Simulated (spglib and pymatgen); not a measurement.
# KRbMnF6 in F-43m

Space group F-43m (No. 216); a = 8.544 Å, b = 8.544 Å, c = 8.544 Å, α = 90.00°, β = 90.00°, γ = 90.00°

```csv
atom,site,symmetry,x,y,z
K,4d,-43m,0.7500,0.7500,0.7500
Rb,4c,-43m,0.2500,0.2500,0.2500
Mn,4a,-43m,0.0000,0.0000,0.0000
F,24f,2.mm,0.0000,0.0000,0.2165
```

Q: Describe the stacking of atomic layers parallel to (110) and the surface mesh of an ideal cut.

A: Surface mesh 6.042 Å × 8.544 Å, angle 90.0°, area 51.62 Å². The stacking repeats (up to a lateral shift) every 3.021 Å. Layers (atoms within 0.1 Å grouped), per mesh:

| layer | height (Å) | atoms | formal charge | gap to next (Å) |
|---|---|---|---|---|
| 1 | 0.00 | F2 | -2 | 0.41 |
| 2 | 0.41 | F2 | -2 | 1.31 |
| 3 | 1.71 | F2 Mn K Rb | +4 | 1.31 |

With formal charges K +1, Rb +1, Mn +4, F -1: the layers are charged, but a repeat unit that starts at layer 2 has no dipole, Tasker type II (non-polar for that cut).

The structure is the DFT-relaxed one (GGA, GGA+U or r2SCAN) of Materials Project entry mp-1223322. (spglib and pymatgen; tolerance 0.01 Å.)
